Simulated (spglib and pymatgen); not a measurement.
# CsMgInF6 in Imma

Space group Imma (No. 74); a = 7.5171 Å, b = 7.8387 Å, c = 10.7792 Å, α = β = γ = 90.00°

```json
[
 {"atom": "Cs", "site": "4e", "symmetry": "mm2", "x": "0.0000", "y": "0.2500", "z": "0.6067"},
 {"atom": "Mg", "site": "4c", "symmetry": ".2/m.", "x": "0.2500", "y": "0.2500", "z": "0.2500"},
 {"atom": "In", "site": "4a", "symmetry": "2/m..", "x": "0.0000", "y": "0.0000", "z": "0.0000"},
 {"atom": "F", "site": "16j", "symmetry": "1", "x": "0.2041", "y": "0.0644", "z": "0.1219"},
 {"atom": "F", "site": "4e", "symmetry": "mm2", "x": "0.0000", "y": "0.7500", "z": "0.0827"},
 {"atom": "F", "site": "4e", "symmetry": "mm2", "x": "0.0000", "y": "0.2500", "z": "0.3012"}
]
```

Problem. Expand the sites to the full conventional cell.

Solution. 36 atoms, in fractional coordinates:

```json
[
 {"atom": "Cs", "x": "0.0000", "y": "0.2500", "z": "0.6067"},
 {"atom": "Cs", "x": "0.0000", "y": "0.7500", "z": "0.3933"},
 {"atom": "Cs", "x": "0.5000", "y": "0.2500", "z": "0.8933"},
 {"atom": "Cs", "x": "0.5000", "y": "0.7500", "z": "0.1067"},
 {"atom": "Mg", "x": "0.2500", "y": "0.2500", "z": "0.2500"},
 {"atom": "Mg", "x": "0.2500", "y": "0.7500", "z": "0.7500"},
 {"atom": "Mg", "x": "0.7500", "y": "0.2500", "z": "0.2500"},
 {"atom": "Mg", "x": "0.7500", "y": "0.7500", "z": "0.7500"},
 {"atom": "In", "x": "0.0000", "y": "0.0000", "z": "0.0000"},
 {"atom": "In", "x": "0.0000", "y": "0.5000", "z": "0.0000"},
 {"atom": "In", "x": "0.5000", "y": "0.0000", "z": "0.5000"},
 {"atom": "In", "x": "0.5000", "y": "0.5000", "z": "0.5000"},
 {"atom": "F", "x": "0.2041", "y": "0.0644", "z": "0.1219"},
 {"atom": "F", "x": "0.2041", "y": "0.4356", "z": "0.1219"},
 {"atom": "F", "x": "0.2041", "y": "0.5644", "z": "0.8781"},
 {"atom": "F", "x": "0.2041", "y": "0.9356", "z": "0.8781"},
 {"atom": "F", "x": "0.2959", "y": "0.0644", "z": "0.3781"},
 {"atom": "F", "x": "0.2959", "y": "0.4356", "z": "0.3781"},
 {"atom": "F", "x": "0.2959", "y": "0.5644", "z": "0.6219"},
 {"atom": "F", "x": "0.2959", "y": "0.9356", "z": "0.6219"},
 {"atom": "F", "x": "0.7041", "y": "0.0644", "z": "0.3781"},
 {"atom": "F", "x": "0.7041", "y": "0.4356", "z": "0.3781"},
 {"atom": "F", "x": "0.7041", "y": "0.5644", "z": "0.6219"},
 {"atom": "F", "x": "0.7041", "y": "0.9356", "z": "0.6219"},
 {"atom": "F", "x": "0.7959", "y": "0.0644", "z": "0.1219"},
 {"atom": "F", "x": "0.7959", "y": "0.4356", "z": "0.1219"},
 {"atom": "F", "x": "0.7959", "y": "0.5644", "z": "0.8781"},
 {"atom": "F", "x": "0.7959", "y": "0.9356", "z": "0.8781"},
 {"atom": "F", "x": "0.0000", "y": "0.2500", "z": "0.9173"},
 {"atom": "F", "x": "0.0000", "y": "0.7500", "z": "0.0827"},
 {"atom": "F", "x": "0.5000", "y": "0.2500", "z": "0.5827"},
 {"atom": "F", "x": "0.5000", "y": "0.7500", "z": "0.4173"},
 {"atom": "F", "x": "0.0000", "y": "0.2500", "z": "0.3012"},
 {"atom": "F", "x": "0.0000", "y": "0.7500", "z": "0.6988"},
 {"atom": "F", "x": "0.5000", "y": "0.2500", "z": "0.1988"},
 {"atom": "F", "x": "0.5000", "y": "0.7500", "z": "0.8012"}
]
```

Coordinates from mp-1225951 of the Materials Project (computed, not measured). Analysis: spglib and pymatgen, 0.01 Å.
